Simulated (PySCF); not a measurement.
Gas-phase reaction: 2 AlCl2NH2 + 2 AlF3 + H2 = 2 AlF3.NH3 + 2 AlCl2

Energies from PySCF, thermal terms from the rigid-rotor harmonic-oscillator model, ideal gas at 1 bar. † marks an energy on the PBE0/def2-TZVP geometry and frequencies; other levels use their own. 6-31G* has spherical d functions here. Open shells (unrestricted): AlCl2 (multiplicity 2); the rest are closed-shell singlets. B3LYP is the form with VWN-RPA correlation. Adducts (AlF3.NH3) have no counterpoise correction, and HF, PBE, BLYP, B3LYP and PBE0 lack dispersion. AlCl2NH2, AlF3.NH3: computed as isolated molecules; such fragments, hydroxides, amides, oligomers or adducts are transient or little studied in the gas.

HF/def2-TZVP† gives ΔH°(298 K) = 40 kJ.

Task: What do B3LYP/def2-TZVP†, HF/6-31G*, PBE0/def2-SVP† give?

Result: B3LYP/def2-TZVP†: 101 kJ; HF/6-31G*: 4 kJ; PBE0/def2-SVP†: 32 kJ. For scale, ΔH°(298 K) is 40 kJ at this level, 118 kJ at ωB97M-V/def2-TZVP†, and runs from 4 to 123 kJ over the 19 levels computed.
